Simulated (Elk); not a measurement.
Elk run on ZrN (Fm-3m, 2 atoms in the cell): self-consistent single point.

Method of the run: Elk with PBEsol, all-electron FP-LAPW, Elk's shipped species files, APW+lo basis with extra local orbitals.

```
CELL_PARAMETERS angstrom
      0.00000     2.28463     2.28463
      2.28463     0.00000     2.28463
      2.28463     2.28463     0.00000
ATOMIC_POSITIONS crystal
  Zr 0.50000 0.50000 0.50000
  N  0.00000 0.00000 0.00000
```

Reference input (self-consistent single point, DFT, PBEsol, all-electron FP-LAPW, Elk's shipped species files, APW+lo basis with extra local orbitals): xctype = 22; rgkmax = 8; stype = 3; swidth = 0.00183747 Ha; ngridk = 8 8 8; gmaxvr = 16 1/bohr; nxlo = 2; lorbcnd = true; rmtscf = 0.92; lmaxi = 3. This run's input differs from it in these lines:

```diff
@@ -28,3 +28,3 @@
 swidth
-  0.00183747
+  0.00110248
```

Output (repeated stretches shortened):

```
│ Self-consistent loop started │
│ Loop number : 1 │
 total energy                :     -3653.82768994
│ Loop number : 2 │
 total energy                :     -3653.92272834
RMS change in Kohn-Sham potential (target) :    1.561850284     (  0.1000000000E-05)
Absolute change in total energy (target)   :   0.9503839297E-01 (  0.1000000000E-03)
│ Loop number : 3 │
 total energy                :     -3653.79867220
RMS change in Kohn-Sham potential (target) :    1.533353789     (  0.1000000000E-05)
Absolute change in total energy (target)   :   0.1002965409     (  0.1000000000E-03)
│ Loop number : 4 │
   [... lines left out ...]
Absolute change in total energy (target)   :   0.2520536318E-03 (  0.1000000000E-03)
│ Loop number : 15 │
 total energy                :     -3651.93621633
RMS change in Kohn-Sham potential (target) :   0.1185365744E-05 (  0.1000000000E-05)
Absolute change in total energy (target)   :   0.1317829156E-03 (  0.1000000000E-03)
│ Loop number : 16 │
 total energy                :     -3651.93620783
RMS change in Kohn-Sham potential (target) :   0.1976243921E-06 (  0.1000000000E-05)
Absolute change in total energy (target)   :   0.4143937076E-04 (  0.1000000000E-03)
Convergence targets achieved

│ Loop number : 17 │

Energies :
 Fermi                       :     0.512500835864
 total energy                :     -3651.93621194

Density of states at Fermi energy :    37.01632392
 (states/Hartree/unit cell)

Estimated indirect band gap :   0.2611185859E-02
 from k-point      2 to k-point      2
Estimated direct band gap   :   0.2611185859E-02
 at k-point      2

Charges :
 core                        :    30.00000000
 valence                     :    17.00000000
 interstitial                :    3.278355390
 muffin-tins (core leakage)
  species :    1 (Zr)
   atom    1                 :    37.58953200     (  0.1274767711E-04)
  species :    2 (N)
   atom    1                 :    6.132112614     (  0.8764788491E-06)
 total in muffin-tins        :    43.72164461
 total calculated charge     :    47.00364307
 total charge                :    47.00000000
 error                       :   0.3643065840E-02

│ Self-consistent loop stopped │
```

The run converged in 17 iterations. The count includes the last loop, which Elk runs after its targets are met. Against the reference run the free energy rises by 1.6 meV/atom.

The starting cell comes from a database of computed structures (which also holds hypothetical and non-ambient phases and stackings), without a prior relaxation at this level. Its lattice was rescaled by a random factor within 2.5 % of one. Values depend on the basis (sphere radii, cutoffs, local orbitals), which need not be converged. The log's line on a gap gives a spacing of levels on this mesh, which the program prints for metals too.
